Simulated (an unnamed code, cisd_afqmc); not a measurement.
Species: BNH, charge 1, singlet. A triplet may lie lower; no result for it is given here. BNH+ (parent SMILES N=[B], singlet).
B3LYP-D3(BJ)/def2-TZVP minimum from the unnamed code:
```xyz
3

B      0.0000     0.0000    -0.8158
N      0.0000     0.0000     0.3836
H      0.0000     0.0000     1.3940
```
Charge +1, spin multiplicity 1.

Total energies in cc-pVDZ, 8 correlated electrons, 2 frozen orbitals. Radicals and triplets start from unrestricted determinants; spin-orbit coupling is neglected. Correlated methods leave the cores frozen. No relativity. AFQMC is phaseless with a CISD trial state; ± is one standard error, without the phaseless bias. Outlying blocks are dropped, and bars are widened where a walk drifts. Over all cases where full CI ran beside it in this data, AFQMC minus full CI had a median of +0.1 mEh and passed +0.4 mEh in a tenth of the cases. The restricted determinant of HBN+ (parent SMILES [B]=N, singlet) is unstable towards broken spin symmetry in at least one set run. The spin of HBN+ (parent SMILES [B]=N, singlet) was assumed, and the state is the lowest solution found for it.

```csv
method,program,energy (Eh),minus CCSDTQ (mEh)
HF,unnamed code,-79.22459,245.83
MP2,unnamed code,-79.45120,19.21
CCSD,unnamed code,-79.45954,10.88
CCSD(T),unnamed code,-79.46893,1.49
CCSDT(Q),unnamed code,-79.47063,-0.21
CCSDTQ,unnamed code,-79.47041,0.00
AFQMC/CISD,cisd_afqmc,-79.4702 ± 0.0004,0.2 ± 0.4
```

Rough core times of the unnamed code's runs on a shared machine: CCSD(T) under 20 s, CCSDT(Q) under 20 s, CCSDTQ 30 s.
